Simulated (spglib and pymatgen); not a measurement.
```cif
data_Cu2Sb6Zr10
_chemical_formula_sum 'Zr10 Cu2 Sb6'
_space_group_name_H-M_alt 'P63/mcm'
_space_group_IT_number 193
_space_group_name_Hall '-P 6c 2'
_cell_length_a 8.60959
_cell_length_b 8.60959
_cell_length_c 5.83215
_cell_angle_alpha 90.000
_cell_angle_beta 90.000
_cell_angle_gamma 120.000
loop_
_atom_site_label
_atom_site_type_symbol
_atom_site_symmetry_multiplicity
_atom_site_Wyckoff_symbol
_atom_site_fract_x
_atom_site_fract_y
_atom_site_fract_z
_atom_site_occupancy
Zr1 Zr 4 d 0.33333 0.66667 0.00000 1
Zr2 Zr 6 g 0.26300 0.26300 0.25000 1
Cu1 Cu 2 b 0.00000 0.00000 0.00000 1
Sb1 Sb 6 g 0.61472 0.61472 0.25000 1
```

Q: Do the factor-group analysis of the Γ-point phonons.

A: Point group 6/mmm, 18 atoms in the primitive cell, 54 modes. Γ = 2A1g + 3A2g + B1g + 2B2g + 3E1g + 5E2g + 4A2u + 4B1u + 2B2u + 6E1u + 4E2u. Acoustic: A2u + E1u. IR active: 3A2u + 5E1u. Raman active: 2A1g + 3E1g + 5E2g. Silent: 3A2g + B1g + 2B2g + 4B1u + 2B2u + 4E2u. (Labels as in phonopy's character tables, standard setting.)

Structure: Materials Project mp-1188208, relaxed with DFT. (spglib and pymatgen; tolerance 0.01 Å.)
